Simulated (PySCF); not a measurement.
SiF3Cl, SMILES Cl[Si](F)(F)F. Atoms are numbered in the order given.

```xyz
5

F     -1.2946     0.7474     0.8909
Si     0.0000     0.0000     0.3321
F      0.0000    -1.4948     0.8909
F      1.2946     0.7474     0.8909
Cl     0.0000     0.0000    -1.6884
```
Charge 0, spin multiplicity 1.

Geometry optimised at B3LYP-D3(BJ)/def2-SVP.

Calculation: B3LYP-D3(BJ)/def2-SVP run with PySCF.

Frequencies are harmonic and unscaled.

Modes within 1.5 cm⁻¹ of each other (mostly degenerate sets) share a row, with their intensities summed.

Computed vibrational spectrum:
```tsv
mode	ν (cm⁻¹)	IR (km/mol)	moving atoms (share of kinetic energy)
1–2	211	1.2	F 77 %, Cl 19 %
3–4	329	58.0	F 74 %, Si 22 %
5	336	37.6	F 58 %, Cl 35 %
6	582	96.2	Cl 34 %, F 33 %, Si 33 %
7	871	208.3	F 62 %, Si 36 %
8–9	1009	355.3	F 50 %, Si 50 %
```
